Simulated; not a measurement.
# Y2NOF MXene monolayer in a perpendicular field, part 2 of 2

What dipole does a perpendicular field induce in the Y2NOF MXene monolayer, and does the gap follow? A positive field points along +c.

Plane-wave DFT, PBE-D3(BJ), built-in PAW.

So far, gap on the k-mesh (eV): step 2 (relaxation) 3.88.

### 3. Atoms held, field 0

A sawtooth potential applies the field, turning back in the middle of the vacuum. With the dipole correction the typed value is the field outside the slab. The induced dipole is small, so the SCF threshold is tight.

The cell differs from the one that the last finished run ended in (c 41.364 → 22.779 Å).

File input.yaml:

```yaml
crystal:
  lattice:
    - [3.5140162623, 0.0, 0.0]
    - [-1.7570081312, 3.0432273525, 0.0]
    - [0.0, 0.0, 22.7792564074]
  atoms:
    - { symbol: F, position: [0.3333333333, 0.6666666667, 0.3950963034] }
    - { symbol: "Y", position: [0.6666666667, 0.3333333333, 0.4485401209] }
    - { symbol: "N", position: [0.0, 0.0, 0.4972502819] }
    - { symbol: "Y", position: [0.3333333333, 0.6666666667, 0.5730922739] }
    - { symbol: O, position: [0.6666666667, 0.3333333333, 0.6049036966] }
kpoints:
  mp_grid: { grid: [18, 18, 1] }
  band_path:
    path: [[0, 0, 0], [0.5, 0, 0], [0.33333333, 0.33333333, 0], [0, 0, 0]]
    npoints: 16
hamiltonian:
  xc: pbe
  dispersion: d3bj
scf:
  occupations: { method: fermi_dirac, width: 0.02585 }
  convergence: { dr2_threshold: 1.0e-10 }
efield:
  axis: 3
  dipole_correction: true
  ramp_position: 0.97
  ramp_width: 0.06
  amplitude: 0
output:
  dos: { projected: true, e_range: [-6, 5] }
  write_potential: true
  write_density: true
  volumetric_format: npy
  elf: true
```

Started as:

```console
dft run input.yaml --threads 2 --pin off --max-ram 3072MiB --backend cpu --events-out ev --progress --plain --runs-dir out
```

Numbers of over 12 decimals in the logs are rounded to 6 here.

The log of the run:

```text
[...]
Crystal: 5 atoms, lattice volume = 243.600 Å³
Basis set: ecut = 420 eV, 4703 PW (Γ)
Bands: 25, of which v1, the nominal top of the filled ones, is band 20 counted from 1 (19 counted from 0)
Symmetry: 6 space group operations
[...]
k-points: 37 of 324 (time reversal used)
[...]
SCF iter   1: F=—  HF=-9466.882830 eV  |F-HF|=—  |Δ(HF+E_count)|=         —  Δρ=2.19e-3  dr2=5.86e-2  ethr=1.77e-3  p=-0.022 e·Å  D=-1.62e-2 V/Å  ΔV_dip=0.37 eV  dr2_dipole=1.21e-2  V_vac-E_F(+/−)=4.26/3.89 eV  ⟨swp⟩=8.3  Hψ=4926  notcnv=0
efield: sawtooth ramp at fractional position 0.9700 (set: `efield.ramp_position`, or a place that a band, a saddle search or an elastic batch's reference lends), width 0.0600; the density the first Hamiltonian is built on has a dipole p = -0.022 e·Å; the dipole correction subtracts the counter field D = -1.62e-2 V/Å, which shifts the + side's vacuum level by +0.37 eV against the − side's; the planar-averaged density in the ramp window peaks in size at 4.9e-6 e/Å³
[...]
SCF iter   2: F=—  HF=-9466.904064 eV  |F-HF|=—  |Δ(HF+E_count)|=   2.12e-2  Δρ=3.67e-3  dr2=1.51e-1  ethr=1.46e-4  p=-0.112 e·Å  D=-8.31e-2 V/Å  ΔV_dip=1.89 eV  dr2_dipole=3.58e-2  V_vac-E_F(+/−)=5.19/3.29 eV  ⟨swp⟩=4.1  Hψ=2058  notcnv=0  defer=37
[...]
SCF iter  11: F=-9466.871174 eV  HF=-9466.871174 eV  |F-HF|=1.13e-10  |Δ(HF+E_count)|=  3.60e-10  Δρ=1.32e-7  dr2=4.03e-11  ethr=1.00e-12  p=-0.050 e·Å  D=-3.72e-2 V/Å  ΔV_dip=0.85 eV  dr2_dipole=1.62e-12  V_vac-E_F(+/−)=4.67/3.83 eV  ⟨swp⟩=10.4  Hψ=2986  notcnv=0
SCF 1 converged in 11 iterations: F = -9466.871174 eV  dr2 = 4.03e-11
[...]
NSCF: frozen V_eff on 49 k-points
efield: sawtooth ramp at fractional position 0.9700 (kept from the solve that this one continues, or follows in the run), width 0.0600; the density the first Hamiltonian is built on has a dipole p = -0.050 e·Å; the dipole correction subtracts the counter field D = -3.72e-2 V/Å, which shifts the + side's vacuum level by +0.85 eV against the − side's; the planar-averaged density in the ramp window peaks in size at 1.6e-6 e/Å³
[...]
SCF converged after 11 iterations
Free energy (F): -9466.871174 eV
[...]
Internal energy: -9466.871174 eV  (E = F + TS)
E sigma→0 (E₀):  -9466.871174 eV
Fermi energy:    0.247061 eV
Dipole field:    D = -0.037226 V/Å  (p = -0.050114 e·Å, saw-weighted, corrected)
Work function:   Φ+ = 4.6735 eV   Φ− = 3.8255 eV
Levels:          The Fermi level and band energies are counted from a zero that moves with the ramp; work functions are not
[...]
--- Band table (eV; the first three rows and the last of 37) ---
  k-point 0: bands = [... 16 lower, -3.6636, -2.1764, -1.7360, -1.7360, 2.3957, 3.2950, 3.2950, 3.6326, ... 1 higher]
  k-point 1: bands = [... 16 lower, -3.6002, -2.1617, -1.7862, -1.7446, 2.4534, 3.2455, 3.3324, 3.6718, ... 1 higher]
  k-point 2: bands = [... 16 lower, -3.4963, -2.1782, -1.8584, -1.7674, 2.5557, 3.1828, 3.4441, 3.6183, ... 1 higher]
  k-point 36: bands = [... 16 lower, -3.0782, -2.5428, -2.1309, -1.7095, 3.0785, 3.3196, 3.5394, 4.3886, ... 1 higher]
```

It took 21 s on 2 threads of Intel Xeon Platinum 8488C (Sapphire Rapids), shared host; peak memory 0.61 GiB.

This step gave:

```
dipole along the normal            : -0.05011 e·Å
gap along the path                 : 3.878 eV
smallest direct gap along the path : 3.974 eV
step between the vacuum levels     : 0.8480 eV
ionisation energy, upper face      : 6.630 eV
electron affinity, upper face      : 2.752 eV
ionisation energy, lower face      : 5.782 eV
gap, the smaller of path and mesh  : 3.878 eV
```

Running mean over a fixed 2.7 Å (it still follows the layers) of the planar mean; the ramp of the sawtooth is left out. The electron's electrostatic potential energy less the Fermi level by z:

z (Å), electron's electrostatic potential energy less the Fermi level (eV) and a bar from the least value:
```
      3.0       3.83 ############################
      3.5       3.83 ############################
      4.0       3.83 ############################
      4.5       3.83 ############################
      5.0       3.83 ############################
      5.5       3.82 ############################
      6.0       3.82 ############################
      6.5       3.80 ############################
      7.0       3.67 ############################
      7.5       2.76 ##########################
      8.0       0.97 ######################
      8.5      -1.42 #################
      9.0      -4.58 ##########
      9.5      -7.31 ####
     10.0      -8.97 
     10.5      -8.91 
     11.0      -7.94 ##
     11.5      -7.43 ###
     12.0      -7.57 ###
     12.5      -8.19 ##
     13.0      -7.80 ###
     13.5      -6.93 ####
     14.0      -5.01 #########
     14.5      -1.86 ################
     15.0       1.55 #######################
     15.5       3.83 ############################
     16.0       4.52 ##############################
     16.5       4.64 ##############################
     17.0       4.67 ##############################
     17.5       4.67 ##############################
     18.0       4.67 ##############################
     18.5       4.67 ##############################
     19.0       4.67 ##############################
     19.5       4.67 ##############################
```

The density of states has structure finer than the step of the table below, so its rows give means over 0.2 eV, whole bins alone (the curve runs from -6 to 3.21 eV). Peaks (eV: height): -4.18: 9.29, -3.16: 9.74, -2.88: 18.2, -2.17: 13.2, -2.03: 23.0, 2.33: 5.30, 3.07: 5.88.

Table of density of states by energy, zero at the Fermi level of the run, which the smearing sets inside the gap; means over each step:

```csv
energy (eV),density of states (states/eV a cell)
-4.6,0
-4.4,0.609
-4.2,6.06
-4.0,2.60
-3.8,2.85
-3.6,3.60
-3.4,4.95
-3.2,6.94
-3.0,3.16
-2.8,7.55
-2.6,1.17
-2.4,1.27
-2.2,7.65
-2.0,10.9
-1.8,0
-1.6,0
-1.4,0
-1.2,0
-1.0,0
-0.8,0
-0.6,0
-0.4,0
-0.2,0
0.0,0
0.2,0
0.4,0
0.6,0
0.8,0
1.0,0
1.2,0
1.4,0
1.6,0
1.8,0
2.0,2.67
2.2,3.29
2.4,2.89
2.6,0.883
2.8,1.95
3.0,3.78
```

Projected DOS per atom over height of the atomic layer and energy from the Fermi level. Layers: F Y N Y O from below.

Values in states/eV, 22 rows by 5 columns, each cell a mean:
```
0.1 1.6 0.2 0.8 0.1
0.1 0.9 0.1 0.3 0.1
0.1 2.1 0.2 0.6 0.2
0.0 0.0 0.0 0.0 0.0
0.0 0.0 0.0 0.0 0.0
0.0 0.0 0.0 0.0 0.0
0.0 0.0 0.0 0.0 0.0
0.0 0.0 0.0 0.0 0.0
0.0 0.0 0.0 0.0 0.0
0.0 0.0 0.0 0.0 0.0
0.0 0.0 0.0 0.0 0.0
0.0 0.0 0.0 0.0 0.0
0.2 1.1 5.2 0.4 1.6
0.0 0.3 1.0 0.2 0.3
0.1 0.8 2.1 0.5 1.4
0.0 0.2 0.7 1.0 3.7
0.0 0.1 0.3 0.7 2.1
0.1 0.2 0.5 1.1 2.4
0.0 0.0 0.0 0.0 0.1
0.0 0.0 0.0 0.0 0.0
0.0 0.0 0.0 0.0 0.0
0.0 0.0 0.0 0.0 0.0
```
Columns: height of the atomic layer (Å) from 9 to 13.8 (not evenly spaced); rows upwards: energy from the Fermi level (eV) from -5.96 to 3.13.

The electronic bands at the labelled points (eV, zero at the Fermi level of the run, which the smearing sets inside the gap):

```csv
point,band 17,band 18,band 19,band 20,band 21,band 22,band 23,band 24
Γ,-3.91,-2.42,-1.98,-1.98,2.15,3.05,3.05,3.39
halfway,-3.45,-2.75,-2.08,-2.03,2.13,3.14,3.53,3.79
M,-2.93,-2.79,-2.25,-2.05,1.92,3.93,4.40,4.59
halfway,-3.05,-2.87,-2.28,-1.99,2.21,3.60,3.92,4.25
K,-3.33,-2.79,-2.38,-1.96,2.83,3.07,3.29,4.14
halfway,-3.32,-2.78,-2.19,-1.97,2.41,2.72,3.69,4.12
Γ,-3.91,-2.42,-1.98,-1.98,2.15,3.05,3.05,3.39
```

Electrostatic potential energy in the ca plane at fractional y = 0.333, with atoms of Y and O within 0.2 Å of it. With pseudopotentials it is smooth inside the atoms' cores, unlike the true potential.

Ten even steps from '0' (-46 eV) to '9' (5 eV), each cell a mean:
```
99999999999999999999876446899988889999999999
99999999999999999999861001689999624899999999
99999999999999999998740000489998200599999999
99999999999999999998750000589998401699999999
99999999999999999999873113789998867999999999
99999999999999999999987667899888889999999999
99999999999999999999998889999876788999999999
99999999999999999999999999999876678999999999
99999999999999999999988888999887789999999999
```
Columns run along c (16.0 Å, from fractional 0.07 to 0.77 of the cell; values clipped at the 3rd and 97th percentile), rows up along a (3.5 Å). Atoms in or near the plane, at fractional coordinates: Y at (0.45, 0.67), O at (0.60, 0.67).

ELF in the ca plane at fractional y = 0.333, with atoms of Y and O within 0.2 Å of it. It is the smooth field of the valence electrons, not physical close to the nuclei.

Ten even steps from '0' (0.00) to '9' (0.85), each cell a mean:
```
00000000000267522310125776420000000000000000
00000000002899971001489998631000000000000000
00000000004985893002697489631000000000000000
00000000003997992002598799631000000000000000
00000000001599841110258997521000000000000000
00000001121023224420012454210000000000000000
00000002354101368731332000000000000000000000
00000002455201478731453000000000000000000000
00000001332101136621121122100000000000000000
```
Columns run along c (16.0 Å, from fractional 0.24 to 0.94 of the cell), rows up along a (3.5 Å). Atoms in or near the plane, at fractional coordinates: Y at (0.45, 0.67), O at (0.60, 0.67).

Valence density in the ca plane at fractional y = 0.333, with atoms of Y and O within 0.2 Å of it. It is the smooth field of the valence electrons, not physical close to the nuclei.

Values in e/Å³, 5 rows by 16 columns, each cell a mean:
```
0.0 0.0 0.0 0.1 1.3 1.0 0.1 0.3 1.3 0.2 0.0 0.0 0.0 0.0 0.0 0.0
0.0 0.0 0.0 0.1 2.7 2.3 0.1 0.6 5.2 0.5 0.0 0.0 0.0 0.0 0.0 0.0
0.0 0.0 0.0 0.1 1.4 1.1 0.1 0.3 1.5 0.2 0.0 0.0 0.0 0.0 0.0 0.0
0.0 0.0 0.0 0.1 0.2 0.3 0.2 0.3 0.2 0.0 0.0 0.0 0.0 0.0 0.0 0.0
0.0 0.0 0.0 0.1 0.2 0.3 0.2 0.3 0.2 0.0 0.0 0.0 0.0 0.0 0.0 0.0
```
Columns run along c (16.0 Å, from fractional 0.24 to 0.94 of the cell), rows up along a (3.5 Å). Atoms in or near the plane, at fractional coordinates: Y at (0.45, 0.67), O at (0.60, 0.67).

The gap is 3.88 eV, with the valence edge 6.63 eV and the conduction edge 2.75 eV under the upper vacuum level.

### 4. Single point, field 0.1 V/Å

input.yaml: that of step 3 with these lines changed.

```diff
@@ -27,5 +27,4 @@
   ramp_width: 0.06
-  amplitude: 0
+  amplitude: 0.1
 output:
-  dos: { projected: true, e_range: [-6, 5] }
   write_potential: true
@@ -33,2 +32 @@
   volumetric_format: npy
-  elf: true
```

The log of the run:

```text
[...]
Crystal: 5 atoms, lattice volume = 243.600 Å³
Basis set: ecut = 420 eV, 4703 PW (Γ)
Bands: 25, of which v1, the nominal top of the filled ones, is band 20 counted from 1 (19 counted from 0)
Symmetry: 6 space group operations
[...]
k-points: 37 of 324 (time reversal used)
[...]
k-point 0: bands = [... 16 lower, -3.6181, -2.1486, -1.7238, -1.7238, 2.3104, 3.3023, 3.3023, 3.5870, ... 1 higher]
  k-point 1: bands = [... 16 lower, -3.5508, -2.1344, -1.7737, -1.7322, 2.3694, 3.2478, 3.3397, 3.6029, ... 1 higher]
  k-point 2: bands = [... 16 lower, -3.4441, -2.1551, -1.8425, -1.7546, 2.4873, 3.1624, 3.4518, 3.5840, ... 1 higher]
  k-point 36: bands = [... 16 lower, -3.0212, -2.5069, -2.1149, -1.6789, 3.0964, 3.3191, 3.5520, 4.4073, ... 1 higher]
[key lines of the parts left out:]
SCF converged after 16 iterations
Free energy (F): -9466.867655 eV
Fermi energy:    0.264264 eV
Dipole field:    D = -0.015046 V/Å  (p = -0.020256 e·Å, saw-weighted, corrected)
```

The job ended after 17 s (2 threads; peak memory 0.61 GiB; 34 s of CPU time).

The dipole is -0.0203 e·Å, 0.0299 e·Å from its value without field, and the gap 3.858 eV.

### 5. Atoms held, field -0.1 V/Å

input.yaml: that of step 4 with these lines changed.

```diff
@@ -27,3 +27,3 @@
   ramp_width: 0.06
-  amplitude: 0.1
+  amplitude: -0.1
 output:
```

The log of the run:

```text
[...]
Crystal: 5 atoms, lattice volume = 243.600 Å³
Basis set: ecut = 420 eV, 4703 PW (Γ)
Bands: 25, of which v1, the nominal top of the filled ones, is band 20 counted from 1 (19 counted from 0)
Symmetry: 6 space group operations
[...]
k-points: 37 of 324 (time reversal used)
[...]
k-point 0: bands = [... 16 lower, -3.7107, -2.2042, -1.7488, -1.7488, 2.4664, 3.2866, 3.2866, 3.5187, ... 1 higher]
  k-point 1: bands = [... 16 lower, -3.6509, -2.1889, -1.7991, -1.7575, 2.5224, 3.2398, 3.3239, 3.5705, ... 1 higher]
  k-point 2: bands = [... 16 lower, -3.5498, -2.2018, -1.8745, -1.7808, 2.6081, 3.1955, 3.4353, 3.6210, ... 1 higher]
  k-point 36: bands = [... 16 lower, -3.1362, -2.5780, -2.1475, -1.7402, 3.0584, 3.3188, 3.5251, 4.3704, ... 1 higher]
[key lines of the parts left out:]
SCF converged after 15 iterations
Free energy (F): -9466.877679 eV
Fermi energy:    0.229672 eV
Dipole field:    D = -0.059421 V/Å  (p = -0.079993 e·Å, saw-weighted, corrected)
```

It took 17 s on 2 threads; peak memory 0.6 GiB.

The dipole is -0.0800 e·Å, -0.0299 e·Å from its value without field, and the gap 3.898 eV.

### 6. Response, atoms held

This step: plane-wave DFT, PBE-D3(BJ), built-in PAW; response to a field along the normal, atoms held.

The dipoles give the slope, and the difference of two potentials shows where the field is screened.

This step gave:

* equivalent conductor thickness p/(ε₀AE): 5.054 Å
* distance between the outer atoms: 4.779 Å

The dipole of the cell by applied field:

```csv
applied field (V/Å),dipole of the cell (e·Å)
-0.1000,-0.0800
0.0000,-0.0501
0.1000,-0.0203
```

Local field over the applied field, running mean. From the potentials at -0.1 and 0.1 V/Å; running mean over 2.5 Å. Local field over applied field against z:

```csv
z (Å),local field over applied field
4.13,1.000
4.56,1.000
4.98,1.000
5.27,0.999
5.69,0.998
6.12,0.993
6.55,0.980
6.83,0.962
7.26,0.910
7.69,0.828
8.12,0.730
8.40,0.656
8.83,0.540
9.25,0.419
9.68,0.312
9.97,0.258
10.39,0.196
10.82,0.159
11.25,0.151
11.53,0.154
11.96,0.160
12.39,0.169
12.81,0.193
13.10,0.220
13.53,0.279
13.95,0.367
14.38,0.488
14.66,0.582
15.09,0.717
15.52,0.834
15.95,0.919
16.23,0.953
16.66,0.980
17.08,0.992
17.51,0.997
17.80,0.999
18.22,0.999
18.65,1.000
```

The induced electron density oscillates, so the rows of the table below give means over windows of 0.5 Å about each position, cut where the curve ends. Its maxima inside the range that stand out by 2 % of the span (Å: e/Å³ per V/Å): 8.40: 0.00281, 9.11: 0.00175, 10.25: 0.00144, 11.39: 1.9e-4, 12.81: 0.00130, 13.95: -0.00123. Its minima: 8.83: 9.2e-4, 9.54: 7.4e-4, 11.10: -4.1e-4, 11.96: -0.00158, 13.67: -0.00176, 14.52: -0.00334.

Electrons, planar mean, per unit field. Table of induced electron density by z; means over each step:

```csv
z (Å),induced electron density (e/Å³ per V/Å)
4.5,4.6e-7
5.0,1.6e-6
5.5,6.0e-6
6.0,2.1e-5
6.5,7.8e-5
7.0,2.6e-4
7.5,8.0e-4
8.0,0.00195
8.5,0.00231
9.0,0.00138
9.5,9.7e-4
10.0,0.00123
10.5,1.0e-3
11.0,-1.1e-4
11.5,-2.0e-4
12.0,-0.00133
12.5,2.6e-4
13.0,0.00104
13.5,-0.00103
14.0,-0.00170
14.5,-0.00312
15.0,-0.00223
15.5,-0.00100
16.0,-3.8e-4
16.5,-1.3e-4
17.0,-4.2e-5
17.5,-1.2e-5
18.0,-3.6e-6
18.5,-1.1e-6
```

The smaller of the gaps on the path and on the k-mesh, counted as 0 under 0.03 eV; in a wide-gap layer a fall can come from a state in the tilted vacuum. Table of gap by applied field:

```csv
applied field (V/Å),gap (eV)
-0.1000,3.90
0.0000,3.88
0.1000,3.86
```

By hand: between -0.1 and 0.1 V/Å the dipole changes by 0.05974 e·Å, a slope of 0.2987 e·Å²/V. A perfect conductor of thickness t has p = ε₀AEt, so t = 180.95 × 0.2987 / 10.694 = 5.05 Å (e/ε₀ = 180.95 V·Å, A in Å²).

The induced dipole is that of a conductor 5.05 Å thick.

### 7. Summary of results

```json
{
  "gap without field": "3.88 eV",
  "ionisation energy, upper face": "6.63 eV",
  "electron affinity, upper face": "2.75 eV",
  "step between the vacuum levels": "0.848 eV",
  "equivalent conductor thickness, atoms held": "5.05 Å"
}
```

The induced dipole equals that of a perfect conductor 5.05 Å thick, while the outer atoms lie 4.78 Å apart; an out-of-plane ε follows only once a thickness t is chosen, by 1 − 1/ε = 5.05 Å / t. The two faces differ: the vacuum level above lies 0.85 eV higher than the one below. The gap goes from 3.88 eV to 3.90 eV at -0.1 V/Å. Semilocal functionals give gaps that are too small, and excitons are not included. Spin-orbit coupling is left out. The MXene's terminations sit over the metal atoms of its far layer; the site over carbon or nitrogen, which some compounds prefer, was not run.

[Logs are printed without paths, hosts, clocks, repeated set-up lines and the standing remarks that a program may print on its own settings, such as how far it seeks lower states.]

[Hosts, paths, dates, database ids (printed as entryN), source tags and the programs' standing remarks are cut or masked in the printed files.]

[Maps of the electrostatic potential energy from the program leave out the sawtooth potential of an applied field or a dipole correction, so their vacuum need not be flat; planar profiles and work functions include it.]

[The density of states shown here was stored with 400 of the rows of the run's finer table, so its peaks can read low, often by over a quarter, or be missed, and its means over a window can be off by a tenth or more.]
